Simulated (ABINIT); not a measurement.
## Predicting one run from its neighbours: the energy against the cutoff, Si (R-3m, 2 atoms in the cell)

```
Si
1.0
    0.00000     2.70735     2.70735
    2.70735     0.00000     2.70735
    2.70735     2.70735     0.00000
Si
2
Direct
  0.00533   0.00533   0.00533
  0.25000   0.25000   0.25000
```

Level of theory: PBEsol, norm-conserving pseudopotentials (PseudoDojo nc-sr-04 PBEsol standard) (plane waves; ABINIT 10.0.3).

Base settings: pseudos = [Si.upf]; ecut = 18 Ha; occopt = 3; tsmear = 0.01 eV; ngkpt = 3 3 3; nshiftk = 1; shiftk = 0 0 0; potentials = PseudoDojo nc-sr-04 PBEsol standard; nband = 9; kptopt = 2.

The last step of the ladder, which sets the zero, is ecut = 43 Ha.

The starting cell has typed, rounded lattice constants, without a prior relaxation at this level. Its lattice was rescaled by up to half a per cent. One atom was moved a little off its site on purpose.

An empirical form for the window shown: the miss falls exponentially with the largest wave vector, which goes as √cutoff: ln(ΔF) = a + b·√cutoff.

| ecut | √cutoff (√Ha) | F less the last step's (meV/atom) | ln of it |
|---|---|---|---|
| 7.2 Ha | 2.683 | 102.20 | 4.627 |
| 8.1 Ha | 2.846 | 51.99 | 3.951 |
| 9 Ha | 3.000 | ? | ? |
| 9.9 Ha | 3.146 | 14.77 | 2.693 |
| 11 Ha | 3.317 | 7.17 | 1.970 |

Problem. Fit the line to the 4 rows given and predict the withheld one.

Solution. Means: x̄ = 2.9980, ȳ = 3.3102. Σ(x − x̄)(y − ȳ) = -1.031 and Σ(x − x̄)² = 0.2460, so b = -4.191 and a = ȳ − b·x̄ = 15.875; ΔF halves for each 0.17 in √cutoff. The largest residual of the fitted rows is 0.0036. At x = 3.000 the line gives 3.302, that is 27.2 meV/atom. The run gave 25.84 meV/atom, a miss of 1.36 meV/atom (5 %). The table is a window of a longer ladder. The rows were chosen because the form fits them, the withheld one included, so this shows the method and is no test of the form.

Left out of this page: 10 runs of the series outside the window shown, repeating another row's setting, or not comparable.
